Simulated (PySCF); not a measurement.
Gas-phase reaction: vinylsilane + 2 (CH₃)₃Si ⇌ 2 C₄H₆ (butadiene) + 3 SiH₄

Energies from PySCF, thermal terms from the rigid-rotor harmonic-oscillator model, ideal gas at 1 bar. † marks an energy on the PBE0/def2-TZVP geometry and frequencies; other levels use their own. MP2 freezes the core. 6-31G* has spherical d functions here. Open shells (unrestricted): (CH₃)₃Si (multiplicity 2); the rest are closed-shell singlets. B3LYP is the form with VWN-RPA correlation. (CH₃)₃Si: computed as isolated molecules; such fragments, hydroxides, amides, oligomers or adducts are transient or little studied in the gas. MP2 isn't extrapolated to the basis-set limit; its ΔH°(298 K) is 150.6 kJ in def2-SVP and 195.1 kJ in def2-TZVPP. The harmonic model lacks anharmonicity and excited electronic states, which grow with temperature; levels with a mode under 35 cm⁻¹ are left out. Internal rotation in vinylsilane, (CH₃)₃Si, C₄H₆ (butadiene) is treated as a harmonic vibration of one conformer, which makes the entropy rough.

ΔH° and ΔS° at 298 K: B3LYP/6-31G* 129 kJ, 204 J/K; HF/6-31G* 164 kJ, 211 J/K; MP2/def2-SVP† 151 kJ, 206 J/K; MP2/def2-TZVPP† 195 kJ, 206 J/K.

Q: With the heat capacities included, give log10 K (1 bar) at 1000, 1200, 1400, 1800, 2500 K from B3LYP/6-31G*, HF/6-31G*, MP2/def2-SVP†, MP2/def2-TZVPP†.

A: 
| T (K) | B3LYP/6-31G* | HF/6-31G* | MP2/def2-SVP† | MP2/def2-TZVPP† |
|---|---|---|---|---|
| 1000 | 3.4 | 1.9 | 2.3 | -0.1 |
| 1200 | 4.4 | 3.1 | 3.4 | 1.5 |
| 1400 | 5.1 | 4.0 | 4.3 | 2.6 |
| 1800 | 5.9 | 5.2 | 5.3 | 4.0 |
| 2500 | 6.7 | 6.2 | 6.2 | 5.3 |
